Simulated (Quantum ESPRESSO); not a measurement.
Sr in CaF₂: quadrupolar couplings

Host, cell and atoms relaxed with PBE and no dispersion term (field gradients by a PBE PAW density (pw.x of a modified build of Quantum ESPRESSO, JTH datasets) with the all-electron reconstruction of Petrilli and co-workers, 22.5 Ha, k-mesh 4×4×4 through Γ):

| site | site symmetry | Vzz (a.u.) | η_Q | ∣C_Q∣ (MHz) |
|---|---|---|---|---|
| Ca (atoms 1, 4, 7, 10) | m-3m | 0 | – | 0 (⁴³Ca) |
| F (atoms 2, 3, 5, 6, 8, 9, …) | -43m | 0 | – | – |

Its cell: a = 5.512 Å, b = 5.512 Å, c = 5.512 Å, α = 90.00°, β = 90.00°, γ = 90.00°.

Changed cell (atom 1 is the new one; 22.5 Ha, k-mesh 4×4×4 through Γ):

```yaml
crystal:
  lattice:
    - [5.60095, 0.00000, 0.00000]
    - [0.00000, 5.60095, 0.00000]
    - [0.00000, 0.00000, 5.60095]
  atoms:
    - { symbol: Sr, position: [0.00000, 0.00000, 0.00000] }
    - { symbol: F, position: [0.25569, 0.25569, 0.74431] }
    - { symbol: F, position: [0.25569, 0.74431, 0.74431] }
    - { symbol: Ca, position: [0.00000, 0.50000, 0.50000] }
    - { symbol: F, position: [0.25569, 0.74431, 0.25569] }
    - { symbol: F, position: [0.25569, 0.25569, 0.25569] }
    - { symbol: Ca, position: [0.50000, 0.00000, 0.50000] }
    - { symbol: F, position: [0.74431, 0.25569, 0.25569] }
    - { symbol: F, position: [0.74431, 0.74431, 0.25569] }
    - { symbol: Ca, position: [0.50000, 0.50000, 0.00000] }
    - { symbol: F, position: [0.74431, 0.74431, 0.74431] }
    - { symbol: F, position: [0.74431, 0.25569, 0.74431] }
```
The cell was made here from a computed Materials Project entry: one of 4 Ca replaced by Sr, cell and atoms relaxed (PBE without dispersion, pw.x of Quantum ESPRESSO, symmetry kept). The parent is CaF2 in Fm-3m. The swapped cell is a model, not a known phase. Stability against distortions was not tested.

Quadrupole moments taken as inputs (sizes, barn, from the tables of PySCF and pymatgen): ⁴³Ca 0.0408, ⁸⁷Sr 0.305.

Principal values are ordered |Vxx| ≤ |Vyy| ≤ |Vzz|, η = (Vxx − Vyy)/Vzz, and C_Q = eQVzz/h is given by its size. Cores are frozen. Against all-electron runs on small test molecules, this scheme's |Vzz| missed by −6 to +4 % (−29 % in KF) on F. Ca had no test against all-electron runs. The structure is static (0 K, no zero-point motion).

Task: What do the sites of the changed cell show?

Result: 
```csv
site,distance to atom 1 (Å),Vzz (a.u.),η_Q,∣C_Q∣ (MHz)
Sr (atom 1),–,0,–,0
"F (atoms 2, 3, 5, 6, 8, 9, …)",2.48,-0.116,0.00,–
"Ca (atoms 4, 7, 10)",3.96,-0.077,0.00,0.74
```
The swap repeats in every cell, so this is an ordered compound and not a dilute impurity.
